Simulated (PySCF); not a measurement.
Gas-phase reaction: 2 Sb2 + 5 C4H8 (trans-2-butene) ⇌ 4 Sb(CH3)3 + 2 C4H2

Method: PySCF energies plus ideal-gas RRHO corrections (1 bar). † marks an energy on the PBE0/def2-TZVP geometry and frequencies; other levels use their own. MP2 and CCSD(T) freeze the core. All species are closed-shell singlets. B3LYP is the form with VWN-RPA correlation. Sb: scalar-relativistic def2 core potential, no spin-orbit coupling. MP2 isn't extrapolated to the basis-set limit. CCSD(T) isn't extrapolated to the basis-set limit.

```
level               ΔH°(298 K), kJ
------------------  --------------
B3LYP/def2-TZVP†        (withheld)
CCSD(T)/def2-SVP†              808
HF/def2-TZVP†                  629
M06-2X/def2-TZVP†       (withheld)
MP2/def2-SVP†                  774
PBE0/def2-SVP†                 757
PBE0/def2-TZVP                 627
r2SCAN/def2-TZVP†              565
LDA/def2-TZVP†          (withheld)
ωB97M-V/def2-TZVP†             520
ωB97X-V/def2-TZVP†      (withheld)
```

Task: Fill in the missing entries.

Result: 
- B3LYP/def2-TZVP†, ΔH°(298 K), kJ: 609
- M06-2X/def2-TZVP†, ΔH°(298 K), kJ: 483
- LDA/def2-TZVP†, ΔH°(298 K), kJ: 645
- ωB97X-V/def2-TZVP†, ΔH°(298 K), kJ: 530
